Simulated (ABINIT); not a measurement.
## Worked example: self-consistent single point of Al (Fm-3m, 1 atom in the cell) in ABINIT

Method of the run: PBEsol, norm-conserving pseudopotentials (PseudoDojo nc-sr-04 PBEsol standard) (plane waves; ABINIT 10.0.3).

This input was run:

```
# Al, PseudoDojo nc-sr-04 PBEsol standard
pp_dirpath "./"
pseudos "Al.upf"
acell 3*1.0
rprim
        -0.0000000000    3.8381754886    3.8381754886
         3.8381754886   -0.0000000000    3.8381754886
         3.8381754886    3.8381754886   -0.0000000000
natom 1
ntypat 1
znucl 13
typat 1
xred    0.0000000000    0.0000000000    0.0000000000
ecut 544 eV
ixc -116133
occopt 7
tsmear 0.1 eV
nband 7
kptopt 1
ngkpt 12 12 12
nshiftk 1
shiftk 0 0 0
nstep 100
tolvrs 1.0e-10
prtwf 0
prtden 0
prtvol 1
enunit 2
```

Output, abridged:

```
 Symmetries : space group Fm -3 m (#225); Bravais cF (face-center cubic)

 -outvars: echo values of preprocessed input variables --------
            acell      1.0000000000E+00  1.0000000000E+00  1.0000000000E+00 Bohr
             ecut      1.99916330E+01 Hartree
           enunit           2
              ixc     -116133
         kptrlatt       12    0    0      0   12    0      0    0   12
          kptrlen      6.51359980E+01
            natom           1
            nband           7
            ngfft          24      24      24
             nkpt          72
            nstep         100
             nsym          48
           ntypat           1
           occopt           7
            rprim     -0.0000000000E+00  3.8381754886E+00  3.8381754886E+00
                       3.8381754886E+00 -0.0000000000E+00  3.8381754886E+00
                       3.8381754886E+00  3.8381754886E+00 -0.0000000000E+00
          spgroup         225
           tolvrs      1.00000000E-10
           tsmear      3.67493254E-03 Hartree
            typat      1
            znucl       13.00000

== DATASET  1 ==================================================================

 Real(R)+Recip(G) space primitive vectors, cartesian coordinates (Bohr,Bohr^-1):
 R(1)=  0.0000000  3.8381755  3.8381755  G(1)= -0.1302702  0.1302702  0.1302702
 R(2)=  3.8381755  0.0000000  3.8381755  G(2)=  0.1302702 -0.1302702  0.1302702
 R(3)=  3.8381755  3.8381755  0.0000000  G(3)=  0.1302702  0.1302702 -0.1302702
 Unit cell volume ucvol=  1.1308486E+02 bohr^3
 Angles (23,13,12)=  6.00000000E+01  6.00000000E+01  6.00000000E+01 degrees

 getcut: wavevector=  0.0000  0.0000  0.0000  ngfft=  24  24  24
         ecut(hartree)=     19.992   => boxcut(ratio)=   2.19676

12 -116133 2 -1 1876                          pspcod,pspxc,lmax,lloc,mmax
     nproj     2     2     2

   2.05527892E+00                                ecore*ucvol(ha*bohr**3)

 newkpt: prtvol=0 or 1, do not print more k-points.
_setup2: Arith. and geom. avg. npw (full set) are     482.933     482.901

--- !BeginCycle
solver: {iscf: 7, nstep: 100, nline: 4, wfoptalg: 0, }
tolerances: {tolvrs: 1.00E-10, }
...

     iter   Etot(hartree)      deltaE(h)  residm     vres2
 ETOT  1  -2.3188785975202    -2.319E+00 5.203E-02 9.736E-01
 ETOT  2  -2.3202264419986    -1.348E-03 1.724E-02 4.249E-02
 ETOT  3  -2.3202313165387    -4.875E-06 4.671E-03 1.445E-04
 ETOT  4  -2.3202313403650    -2.383E-08 1.178E-03 4.613E-07
 ETOT  5  -2.3202313404264    -6.138E-11 5.055E-04 4.576E-09
 ETOT  6  -2.3202313404271    -7.336E-13 2.322E-04 1.020E-11

 At SCF step    6       vres2   =  1.02E-11 < tolvrs=  1.00E-10 =>converged.

 Cartesian components of stress tensor (hartree/bohr^3)
  sigma(1 1)=  8.99837936E-05  sigma(3 2)=  0.00000000E+00
  sigma(2 2)=  8.99837936E-05  sigma(3 1)=  0.00000000E+00
  sigma(3 3)=  8.99837936E-05  sigma(2 1)=  0.00000000E+00

 ----iterations are completed or convergence reached----

 reduced coordinates (array xred) for    1 atoms
       0.000000000000      0.000000000000      0.000000000000
 cartesian forces (eV/Angstrom) at end:
    1     -0.00000000000000    -0.00000000000000    -0.00000000000000
 frms,max,avg= 0.0000000E+00 0.0000000E+00   0.000E+00  0.000E+00  0.000E+00 e/A
 length scales=  1.000000000000  1.000000000000  1.000000000000 bohr
              =  0.529177208590  0.529177208590  0.529177208590 angstroms
 Fermi (or HOMO) energy (hartree) =   0.27252   Average Vxc (hartree)=  -0.36292
 Eigenvalues (hartree) for nkpt=  72  k points:
 kpt#   1, nband=  7, wtk=  0.00058, kpt=  0.0000  0.0000  0.0000 (reduced coord)
  -0.12777    0.73756    0.73756    0.73756    0.78626    0.78626    0.78626
      occupation numbers for kpt#   1
   2.00000    0.00000    0.00000    0.00000    0.00000    0.00000    0.00000
 prteigrs : prtvol=0 or 1, do not print more k-points.

 Fermi (or HOMO) energy (eV) =   7.41568   Average Vxc (eV)=  -9.87549
 Eigenvalues (   eV  ) for nkpt=  72  k points:
 kpt#   1, nband=  7, wtk=  0.00058, kpt=  0.0000  0.0000  0.0000 (reduced coord)
  -3.47676   20.06999   20.06999   20.06999   21.39514   21.39514   21.39514
 prteigrs : prtvol=0 or 1, do not print more k-points.

--- !EnergyTerms
comment             : Components of total free energy in Hartree
kinetic             :  8.46535682436515E-01
hartree             :  3.59740075154372E-03
xc                  : -1.07849800021343E+00
Ewald energy        : -2.68771964632574E+00
psp_core            :  1.81746597838844E-02
local_psp           :  1.65565592677608E-01
non_local_psp       :  4.12172820069363E-01
internal            : -2.32017149082026E+00
'-kT*entropy'       : -5.98496068631436E-05
total_energy        : -2.32023134042712E+00
total_energy_eV     : -6.31367056483648E+01
band_energy         :  3.48897160974524E-01
...

-Cartesian components of stress tensor (GPa)         [Pressure= -2.6474E+00 GPa]
- sigma(1 1)=  2.64741416E+00  sigma(3 2)=  0.00000000E+00
- sigma(2 2)=  2.64741416E+00  sigma(3 1)=  0.00000000E+00
- sigma(3 3)=  2.64741416E+00  sigma(2 1)=  0.00000000E+00

 Calculation completed.
```

The run converged in 6 iterations.

The starting cell has typed, rounded lattice constants, without a prior relaxation at this level. Its lattice was rescaled by up to half a per cent.
